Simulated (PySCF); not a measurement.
Gas-phase reaction: Ga(OH)3 + H2 → GaOH + 2 H2O

Energies from PySCF (xtb for GFN2), thermal terms from the rigid-rotor harmonic-oscillator model, ideal gas at 1 bar. † marks an energy on the PBE0/def2-TZVP geometry and frequencies; other levels use their own. CCSD(T) freezes the core. 6-31G* has spherical d functions here. All species are closed-shell singlets. B3LYP is the form with VWN-RPA correlation. Ga: all electrons, no relativistic terms. Ga(OH)3, GaOH: computed as isolated molecules; such fragments, hydroxides, amides, oligomers or adducts are transient or little studied in the gas. CCSD(T) isn't extrapolated to the basis-set limit; its ΔH°(298 K) is 133.8 kJ in def2-SVP and 125.4 kJ in def2-TZVPP. The harmonic model lacks anharmonicity and excited electronic states, which grow with temperature; levels with a mode under 35 cm⁻¹ are left out. Warning, point group unlike the PBE0 one: GaOH (GFN2-xTB).

ΔH° and ΔS° at 298 K: B3LYP/6-31G* 117 kJ, 177 J/K; B3LYP/def2-TZVP† 91 kJ, 178 J/K; CCSD(T)/def2-SVP† 134 kJ, 178 J/K; GFN2-xTB 55 kJ, 154 J/K; HF/6-31G* 114 kJ, 181 J/K; M06-2X/def2-TZVP† 143 kJ, 178 J/K.

**Question.** With the heat capacities included, give log10 K (1 bar) at 600, 800, 1200, 1600, 2500 K from B3LYP/6-31G*, B3LYP/def2-TZVP†, CCSD(T)/def2-SVP†, GFN2-xTB, HF/6-31G*, M06-2X/def2-TZVP†.

**Answer.** 
```csv
T (K),B3LYP/6-31G*,B3LYP/def2-TZVP†,CCSD(T)/def2-SVP†,GFN2-xTB,HF/6-31G*,M06-2X/def2-TZVP†
600,-1.2,1.1,-2.6,3.0,-0.7,-3.4
800,1.1,2.9,0.1,4.0,1.6,-0.5
1200,3.3,4.5,2.7,4.7,3.7,2.3
1600,4.3,5.2,3.8,5.0,4.6,3.5
2500,5.1,5.7,4.9,5.2,5.4,4.7
```
